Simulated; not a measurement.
# Sc2NO2 MXene monolayer in a perpendicular field

What dipole does a perpendicular field induce in the Sc2NO2 MXene monolayer? A positive field points along +c.

Method: plane-wave DFT, PBE-D3(BJ), built-in PAW.

## 1. Starting point

The cell holds 5 atoms: 2 O, 2 Sc and 1 N. Its edges and angles: a = 3.155 Å, b = 3.155 Å, c = 40.822 Å, α = 90.0°, β = 90.0°, γ = 120.0°. Vacuum lies along c.

## 2. Relaxing the slab

The starting cell is a guess, so the in-plane lattice and the atoms are relaxed first, with the slab cut off from its images along the normal.

input.yaml

```yaml
crystal:
  lattice:
    - [3.15458, 0.0, 0.0]
    - [-1.57729, 2.7319464183, 0.0]
    - [0.0, 0.0, 40.8216887729]
  atoms:
    - { symbol: O, position: [0.3333333333, 0.6666666667, 0.4397172322] }
    - { symbol: Sc, position: [0.6666666667, 0.3333333333, 0.4695085319], spin: 1.0 }
    - { symbol: "N", position: [0.0, 0.0, 0.5] }
    - { symbol: Sc, position: [0.3333333333, 0.6666666667, 0.5304914681], spin: 1.0 }
    - { symbol: O, position: [0.6666666667, 0.3333333333, 0.5602827678] }
  periodic: [true, true, false]
magnetization:
  spin_polarized: true
kpoints:
  mp_grid: { grid: [12, 12, 1] }
hamiltonian:
  xc: pbe
  dispersion: d3bj
scf:
  occupations: { method: fermi_dirac, width: 0.05 }
  convergence: { dr2_threshold: 1.0e-09 }
relax:
  f_tol: 0.004
  max_steps: 90
  cell: {}
output:
  write_potential: true
  write_density: true
  volumetric_format: npy
```

Command:

```bash
$ dft run input.yaml --threads 2 --pin off --max-ram 3072MiB --backend cpu --events-out ev --progress --plain --runs-dir out
```

Numbers of over 12 decimals in the logs are rounded to 6 here.

Log:

```text
Warning: relax.cell: scf.convergence.dr2_threshold = 1e-9 eV is looser than the 2.24560853062e-10 eV advised for a relaxation that steers and ends on the stress (1e-10 eV for each atom of the cell: 5, times the square of relax.cell.stress_2d_tol = 0.05 N/m over 14.9 Å (the atoms' height at the walk's start and 5 Å past either face), 3.351e-2 GPa, over a crystal's default 0.05). What an SCF threshold leaves in a stress goes as its square root, and in the free energy as the threshold itself, and one threshold admits the most on a small cell: [figures from the program's tests cut] Set scf.convergence.dr2_threshold to 2.24560853062e-10 eV or tighter. [rest of the remark cut]
Engine: dft, x86_64-unknown-linux-gnu
Pseudopotentials: kind: paw
Pseudopotential: O, paw, valence charge 6, recommended cutoff 420 eV (normal), O.paw
Pseudopotential: Sc, paw, valence charge 11, recommended cutoff 420 eV (normal), Sc.paw
Pseudopotential: N, paw, valence charge 5, recommended cutoff 420 eV (normal), N.paw
Functional definition: PBE
  parameter kappa = 0.804
  parameter beta = 0.066725
  exchange = pbe_x(kappa = kappa, mu = beta*pi^2/3)
  correlation = pbe_c(beta = beta)
Crystal: 5 atoms, lattice volume = 351.807 Å³
Basis set: ecut = 420 eV, 6797 PW (Γ), exchange–correlation on 48×48×576 points (8 copies of the dense FFT grid, shifted against one another)
Bands: 26, of which v1, the nominal top of the filled ones, is band 20 counted from 1 (19 counted from 0)
Symmetry: 12 space group operations
Space group: P-3m1 (ITA 164), of the structure as read, at distance tolerance 7.1e-5 Å
Magnetic group: BNS 164.85 (UNI 1315), of the structure as read, at distance tolerance 7.1e-5 Å
k-points: 19 of 144
Non-local potential: O, projectors of the file, l = 0: 2, l = 1: 2, l = 2: 1
Non-local potential: Sc, projectors of the file, l = 0: 3, l = 1: 2, l = 2: 3, l = 3: 1
Non-local potential: N, projectors of the file, l = 0: 2, l = 1: 2, l = 2: 1
PAW form: soft (Blöchl's): semilocal exchange-correlation on the pseudo side does not see the compensation charge
PAW one-centre angular grid: O, 110 points (default); XC on 64 Gauss nodes
PAW one-centre angular grid: Sc, 590 points (default); XC on 64 Gauss nodes
PAW one-centre angular grid: N, 110 points (default); XC on 64 Gauss nodes
Initial density: superposition of atomic densities (neutral atoms: chi_scale 0, normalization atom)
Starting moments: Σ|m| = 2 μB on 2 of 5 sites
Initial wavefunctions: pseudopotential atomic-orbital guess
Functional: x = pbe(κ = 0.804, μ = 0.219515), c = pbe(β = 0.066725)
SCF iter   1: F=—  HF=-5800.133497 eV  |F-HF|=—  |Δ(HF+E_count)|=         —  Δρ=3.79e-2 (↑3.79e-2 ↓2.83e-2)  dr2=1.61e1  dr2_m=6.14e-1  M=0.297 μB ∫|m|=0.363 μB  β_m=0.30  ethr=3.10e-3  ⟨swp⟩=11.2  Hψ=6823  notcnv=0
Mixer restart at iter 1: flushing history
preconditioner: auto → LDOS  [metal: Δε(μ)=0.028 eV  Ē_g=17.770 eV  σ=0.050 eV  W_gap=0.14  n_scr=24 (ndim 8)  ℏωp=11.7 eV  f_vac=0.794  D(μ)=6.27/eV (n_scr^D=22)]
spin=Collinear: LDOS preconditioning applied to the charge; magnetization (m = ρ↑ − ρ↓) channel mixes plain (no charge-response kernel on spin).
SCF iter   2: F=—  HF=-5798.006504 eV  |F-HF|=—  |Δ(HF+E_count)|=    2.13e0  Δρ=2.48e-2 (↑2.48e-2 ↓1.92e-2)  dr2=7.12e0  dr2_m=3.05e-1  M=0.244 μB ∫|m|=0.304 μB  β_m=0.55  ethr=3.10e-3  ⟨swp⟩=4.3  Hψ=2523  notcnv=0  defer=64
SCF iter   3: F=—  HF=-5796.587706 eV  |F-HF|=—  |Δ(HF+E_count)|=    1.42e0  Δρ=5.67e-3 (↑5.20e-3 ↓5.67e-3)  dr2=4.15e-1  dr2_m=1.03e-2  M=0.094 μB ∫|m|=0.123 μB  β_m=0.67  ethr=3.10e-3  ⟨swp⟩=4.9  Hψ=2702  notcnv=0  defer=64
SCF iter   4: F=—  HF=-5796.668561 eV  |F-HF|=—  |Δ(HF+E_count)|=   8.09e-2  Δρ=2.01e-3 (↑2.01e-3 ↓1.83e-3)  dr2=5.99e-2  dr2_m=4.47e-4  M=0.041 μB ∫|m|=0.046 μB  β_m=0.64  ethr=1.07e-3  ⟨swp⟩=4.1  Hψ=2631  notcnv=0  defer=60
SCF iter   5: F=—  HF=-5796.666856 eV  |F-HF|=—  |Δ(HF+E_count)|=         —  Δρ=6.97e-4 (↑6.97e-4 ↓5.75e-4)  dr2=4.29e-3  dr2_m=2.93e-4  M=0.028 μB ∫|m|=0.035 μB  β_m=0.64  ethr=1.53e-4  ⟨swp⟩=3.7  Hψ=2346  notcnv=0  defer=60
SCF iter   6: F=—  HF=-5796.669372 eV  |F-HF|=—  |Δ(HF+E_count)|=   2.52e-3  Δρ=3.56e-4 (↑3.56e-4 ↓1.96e-4)  dr2=1.16e-3  dr2_m=9.15e-5  M=0.025 μB ∫|m|=0.030 μB  β_m=0.75  ethr=1.10e-5  ⟨swp⟩=2.6  Hψ=1796  notcnv=0  defer=60
SCF iter   7: F=—  HF=-5796.669919 eV  |F-HF|=—  |Δ(HF+E_count)|=   5.46e-4  Δρ=1.04e-4 (↑1.04e-4 ↓7.03e-5)  dr2=7.48e-5  dr2_m=1.30e-5  M=0.020 μB ∫|m|=0.025 μB  β_m=0.82  ethr=2.98e-6  ⟨swp⟩=3.8  Hψ=2041  notcnv=0  defer=60
SCF iter   8: F=—  HF=-5796.669990 eV  |F-HF|=—  |Δ(HF+E_count)|=   7.12e-5  Δρ=6.42e-5 (↑6.42e-5 ↓3.41e-5)  dr2=1.78e-5  dr2_m=6.17e-6  M=0.016 μB ∫|m|=0.020 μB  β_m=0.91  ethr=1.92e-7  ⟨swp⟩=3.6  Hψ=2227  notcnv=0  defer=60
SCF iter   9: F=—  HF=-5796.669999 eV  |F-HF|=—  |Δ(HF+E_count)|=   9.36e-6  Δρ=3.58e-5 (↑2.66e-5 ↓3.58e-5)  dr2=2.45e-6  dr2_m=2.87e-6  M=0.012 μB ∫|m|=0.015 μB  β_m=0.96  ethr=4.56e-8  ⟨swp⟩=3.3  Hψ=1969  notcnv=0  defer=60
SCF iter  10: F=—  HF=-5796.670002 eV  |F-HF|=—  |Δ(HF+E_count)|=   2.53e-6  Δρ=2.62e-5 (↑2.27e-5 ↓2.62e-5)  dr2=3.31e-7  dr2_m=1.87e-6  M=0.009 μB ∫|m|=0.012 μB  β_m=0.98  ethr=6.29e-9  ⟨swp⟩=3.6  Hψ=2135  notcnv=0  defer=60
SCF iter  11: F=—  HF=-5796.670005 eV  |F-HF|=—  |Δ(HF+E_count)|=   3.55e-6  Δρ=1.13e-5 (↑8.80e-6 ↓1.13e-5)  dr2=4.48e-7  dr2_m=1.98e-7  M=0.003 μB ∫|m|=0.004 μB  β_m=0.96  ethr=8.49e-10  ⟨swp⟩=4.3  Hψ=2596  notcnv=0  defer=60
SCF iter  12: F=—  HF=-5796.670006 eV  |F-HF|=—  |Δ(HF+E_count)|=   9.73e-7  Δρ=2.51e-6 (↑1.39e-6 ↓2.51e-6)  dr2=3.03e-8  dr2_m=4.42e-9  M=0.000 μB ∫|m|=0.000 μB  β_m=0.98  ethr=8.49e-10  ⟨swp⟩=3.7  Hψ=2279  notcnv=0  defer=60
SCF iter  13: F=—  HF=-5796.670006 eV  |F-HF|=—  |Δ(HF+E_count)|=   1.72e-7  Δρ=5.46e-7 (↑5.46e-7 ↓4.20e-7)  dr2=6.19e-10  dr2_m=4.41e-10  M=-0.000 μB ∫|m|=0.000 μB  β_m=0.99  ethr=7.78e-11  ⟨swp⟩=3.7  Hψ=2267  notcnv=0  defer=60
SCF iter  14: F=—  HF=-5796.670006 eV  |F-HF|=—  |Δ(HF+E_count)|=   1.57e-8  Δρ=1.95e-7 (↑1.49e-7 ↓1.95e-7)  dr2=2.44e-10  dr2_m=4.34e-11  M=-0.000 μB ∫|m|=0.000 μB  β_m=0.93  ethr=1.59e-12  ⟨swp⟩=3.4  Hψ=2337  notcnv=0  defer=60
SCF iter  15: F=-5796.670006 eV  HF=-5796.670006 eV  |F-HF|=9.09e-13  |Δ(HF+E_count)|=  3.15e-10  Δρ=5.08e-8 (↑5.08e-8 ↓5.03e-8)  dr2=1.59e-11  dr2_m=4.41e-12  M=-0.000 μB ∫|m|=0.000 μB  ethr=1.00e-12  ⟨swp⟩=8.2  Hψ=6689  notcnv=0
[...]
relax step   5: F+E_penalty+E_count = -5798.24236941 eV  Δ(F+E_penalty+E_count) = +1.226e-4 eV  max|allowed force component| = 8.253e-3 eV/Å  Δτ_max = 0.0113 Å  P = -0.083 N/m  Ω = 367.824 Å³  energy of the carried Pulay correction = -9.533e-3 eV  fix = [c, alpha, beta]  reactions: c -0.000 N/m  (13 SCF iters, accepted)
[...]
relax step   6: F+E_penalty+E_count = -5798.24251742 eV  Δ(F+E_penalty+E_count) = -1.480e-4 eV  max|allowed force component| = 4.945e-5 eV/Å  Δτ_max = 0.0010 Å  P = +0.002 N/m  Ω = 367.601 Å³  energy of the carried Pulay correction = -9.403e-3 eV  fix = [c, alpha, beta]  reactions: c +0.000 N/m  (7 SCF iters, accepted)
[...]
relax step   7: F+E_penalty+E_count = -5798.25468116 eV  Δ(F+E_penalty+E_count) = -1.216e-2 eV  max|allowed force component| = 1.150e-3 eV/Å  Δτ_max = 0.0000 Å  P = +0.254 N/m  Ω = 367.601 Å³  fix = [c, alpha, beta]  reactions: c +0.000 N/m  stress off target by 2.54e-1 N/m on what of the cell is left free  SCF on the basis re-selected at this cell (its energy is not comparable with the rows above)  (7 SCF iters)
[...]
relax step   8: F+E_penalty+E_count = -5798.25443447 eV  Δ(F+E_penalty+E_count) = +2.467e-4 eV  max|allowed force component| = 2.358e-3 eV/Å  Δτ_max = 0.0024 Å  P = +0.016 N/m  Ω = 368.282 Å³  energy of the carried Pulay correction = -3.878e-4 eV  fix = [c, alpha, beta]  reactions: c +0.000 N/m  (8 SCF iters, accepted)
iter 1 solved again at ethr=6.08e-8 eV; its pass at ethr=3.10e-3 eV (dr2=2.37e-5 eV) is discarded
SCF iter   1: F=—  HF=-5798.254680 eV  |F-HF|=—  |Δ(HF+E_count)|=         —  Δρ=5.88e-6 (↑5.88e-6 ↓5.88e-6)  dr2=2.69e-8  dr2_m=2.14e-12  M=-0.000 μB ∫|m|=0.000 μB  β_m=0.65  ethr=6.08e-8  ⟨swp⟩=8.2  Hψ=11444  notcnv=0
preconditioner: auto → LDOS  [metal: Δε(μ)=0.073 eV  Ē_g=17.215 eV  σ=0.050 eV  W_gap=0.35  n_scr=22 (ndim 8)  ℏωp=11.4 eV  f_vac=0.815  D(μ)=2.58/eV (n_scr^D=14)]
spin=Collinear: LDOS preconditioning applied to the charge; magnetization (m = ρ↑ − ρ↓) channel mixes plain (no charge-response kernel on spin).
SCF iter   2: F=—  HF=-5798.254802 eV  |F-HF|=—  |Δ(HF+E_count)|=   1.22e-4  Δρ=2.05e-6 (↑2.04e-6 ↓2.05e-6)  dr2=5.69e-9  dr2_m=8.66e-13  M=-0.000 μB ∫|m|=0.000 μB  β_m=0.57  ethr=6.90e-11  ⟨swp⟩=4.4  Hψ=2716  notcnv=0
SCF iter   3: F=—  HF=-5798.254832 eV  |F-HF|=—  |Δ(HF+E_count)|=   3.02e-5  Δρ=7.27e-7 (↑7.23e-7 ↓7.27e-7)  dr2=9.78e-10  dr2_m=5.25e-13  M=-0.000 μB ∫|m|=0.000 μB  β_m=0.75  ethr=1.46e-11  ⟨swp⟩=3.2  Hψ=1608  notcnv=0
SCF iter   4: F=-5798.254841 eV  HF=-5798.254841 eV  |F-HF|=2.04e-9  |Δ(HF+E_count)|=   9.46e-6  Δρ=5.25e-8 (↑5.20e-8 ↓5.25e-8)  dr2=4.74e-11  dr2_m=4.05e-13  M=-0.000 μB ∫|m|=0.000 μB  ethr=2.51e-12  ⟨swp⟩=10.3  Hψ=7320  notcnv=0
the starting moments were not kept: the SCF closed with an absolute magnetisation of 3.9e-5 μB, where they sum to 2 μB in size (2 sites). That is at most 0.1 of that sum. Measured as dr2_m measures the in/out step, that magnetisation stands 6.2e-10 eV from none, at or under the dr2_threshold of 1.0e-9 eV: it is no larger than a step whose dr2_m would equal this threshold.
SCF 9 converged in 4 iterations: F = -5798.254841 eV  dr2 = 4.74e-11
relax step   9: F+E_penalty+E_count = -5798.25484136 eV  Δ(F+E_penalty+E_count) = -4.069e-4 eV  max|allowed force component| = 2.306e-3 eV/Å  Δτ_max = 0.0000 Å  P = +0.020 N/m  Ω = 368.282 Å³  fix = [c, alpha, beta]  reactions: c +0.000 N/m  stress off target by 1.98e-2 N/m on what of the cell is left free  SCF on the basis re-selected at this cell (its energy is not comparable with the rows above)  (4 SCF iters)
basis re-selected at this cell: Δ(F+E_penalty+E_count) = -4.069e-4 eV, ΔP = +0.004 N/m vs the last step (what re-selecting the basis moved, of the pressure what is left beyond the Pulay correction that the steps carried, after the strain that the cell walked since its last selection, with what the two solves' SCF thresholds leave and, on support functions, any second-order correction that the steps lacked; it is no m [...]
WARN: The output density's exchange-correlation potential varies sharply where the density is thin. Do not read a vacuum level from v_tot or v_xc, or from such a field of the output density. On a cell that repeats whose density bears no net charge and no dipole along the vacuum's axis use v_es (v_loc + v_h of the components); under efield.dipole_correction with no amplitude use v_es + v_field, which holds any externa [...]
SCF converged after 4 iterations
Magnetization: -0.0000 μB (19.5000 up, 19.5000 down)
Absolute magnetization: 0.0000 μB (∫|ρ↑−ρ↓|, with the PAW one-centre terms)
Spin contamination: 0.0000 ħ² per cell (⟨S²⟩ above its minimum at these occupations)
Per-site moments (μB) at R_I (Å): [(-5.804781816387395e-6, 0.835221), (3.3310557883132964e-7, 0.835221), (-2.16981736613632e-5, 0.964116), (3.3310557888458006e-7, 0.835221), (-5.804781816385074e-6, 0.835221)]
Free energy (F): -5798.254841 eV
Harris-Foulkes:  -5798.254841 eV  (|F-HF|=2.04e-9)
Internal energy: -5798.233897 eV  (E = F + TS)
E sigma→0 (E₀):  -5798.244369 eV
Entropy (-TS):   -0.020944 eV (-4.189 meV/atom)
Fermi energy:    -7.322581 eV
--- Per-component energies (eV) ---
  E_band       = -899.915086
  E_kinetic    = 1006.148802
  E_local      = -128546.434839  (includes V_loc(G=0)·N_el)
  E_nonlocal   = 300.338409
  E_hartree    = 63592.641725
  E_xc         = -419.532664
  E_vxc        = -527.172234  (∫ρ·V_xc dr)
  E_paw        = -2351.385758  (= ΣΔE_a)
  E_vpaw       = -318.083256  (= ΣTr[D̂ρ^β])
  E_aug_tail   = 0.005006  (compensation charges beyond the density's cutoff)
  E_ewald      = 60620.916845
  E_disp       = -0.931422  (pairwise vdW)
  E_smearing   = -0.020944  (= −TS)
  E_closure    = 0.000000  (closes the sum)
  Σ components = -5798.254841   (vs F -5798.254841, Δ=0.00e0)
--- Forces (eV/Å), atoms counted from 1 ---
  atom   1  O     -0.00000000    -0.00000000     0.00115608
  atom   2  Sc    -0.00000000     0.00000000    -0.00230626
  atom   3  N      0.00000000     0.00000000     0.00000000
  atom   4  Sc     0.00000000    -0.00000000     0.00230626
  atom   5  O      0.00000000     0.00000000    -0.00115608
  max |Σ_I F_I| component: 1.39e-17 eV/Å
--- 2D stress c σ (N/m, compression-positive) ---
        0.019772       0.000000      -0.000000
        0.000000       0.019772      -0.000000
       -0.000000      -0.000000       0.000000
  P = ½ c Tr σ = 0.0198 N/m
--- Band table (eV; the first three rows and the last of 38) ---
  k-point 0 ↑: bands = [... 16 lower, -9.2299, -7.3616, -6.7056, -6.7056, -2.7013, -2.7013, -2.5285, -1.9009, ... 2 higher]
  k-point 1 ↑: bands = [... 16 lower, -9.1545, -7.2516, -7.0257, -6.8248, -2.7460, -2.5487, -2.5415, -1.9117, ... 2 higher]
  k-point 2 ↑: bands = [... 16 lower, -9.0152, -7.7210, -7.1047, -7.0945, -2.9738, -2.3415, -2.2108, -1.8759, ... 2 higher]
  k-point 18 ↓: bands = [... 16 lower, -8.8964, -8.6930, -7.8728, -7.8728, -2.7559, -2.1233, -2.1233, -1.8446, ... 2 higher]
  the weakly bound empty levels are not read free of the cell's end (no_gap_told)
--- Relaxed structure (7 steps of the walk, 7 accepted, 2 SCFs on fresh bases) ---
  F+E_penalty+E_count = -5798.25484136 eV   max|allowed force component| = 2.306e-3 eV/Å   (the final SCF, on the basis selected at the relaxed cell)
  cell:  # Å, volume = 368.2825 Å³
    - [3.227600, 0.0, 0]
    - [-1.613800, 2.795184, 0]
    - [0, 0, 40.8216887729]
  atoms:
    - { symbol: O, position: [0.333333, 0.666667, 0.446039] }
    - { symbol: Sc, position: [0.666667, 0.333333, 0.465441] }
    - { symbol: N, position: [0, 0, 0.5] }
    - { symbol: Sc, position: [0.333333, 0.666667, 0.534559] }
    - { symbol: O, position: [0.666667, 0.333333, 0.553961] }
```

The job ended after 1.8 min (2 threads of Intel Xeon Platinum 8488C (Sapphire Rapids), shared host; peak memory 0.84 GiB).

The steps of the relaxation:

```csv
step,energy less that of the first step (eV),largest force component (eV/Å),volume (Å³)
1,0.0000,4.6025,351.81
2,-1.4562,1.2671,365.09
3,-1.5653,0.2329,365.60
4,-1.5725,0.0341,366.69
5,-1.5724,0.0083,367.82
6,-1.5725,0.0000,367.60
7*,-1.5847,0.0011,367.60
8,-1.5844,0.0024,368.28
9*,-1.5848,0.0023,368.28
```

Relaxation steps marked * repeat the geometry before them on a plane-wave basis chosen anew for their cell, so energy and pressure can jump there.

Forces are held to the 12 operations that the run works with; a distortion that breaks them can't arise in this run.

```csv
cell as run,before,after,change
a (Å),3.155,3.228,+2.3 %
b (Å),3.155,3.228,+2.3 %
```

The atoms that moved most (Å, along periodic axes as changes of fractional coordinates times the final cell, across vacuum about the mean position):

```csv
atom,dx,dy,dz,length
O5,0.000,0.000,-0.258,0.258
O1,0.000,0.000,0.258,0.258
Sc2,0.000,0.000,-0.166,0.166
Sc4,0.000,0.000,0.166,0.166
```

The relaxed structure:

```xyz
5
Lattice="3.2276 0.0000 0.0000 -1.6138 2.7952 0.0000 0.0000 0.0000 40.8217" Properties=species:S:1:pos:R:3
O     0.0000    1.8635   18.2081
Sc    1.6138    0.9317   19.0001
N     0.0000    0.0000   20.4108
Sc    0.0000    1.8635   21.8216
O     1.6138    0.9317   22.6136
```

This step gave:

| Property | Result |
| --- | --- |
| energy at zero smearing | -5798.2444 eV |

The lattice constant a goes from 3.155 to 3.228 Å.

[end of part 1 of 2]

[Logs are printed without paths, hosts, clocks, repeated set-up lines and the standing remarks that a program may print on its own settings, such as how far it seeks lower states.]

[Hosts, paths, dates, database ids (printed as entryN), source tags and the programs' standing remarks are cut or masked in the printed files.]

[Maps of the electrostatic potential energy from the program leave out the sawtooth potential of an applied field or a dipole correction, so their vacuum need not be flat; planar profiles and work functions include it.]
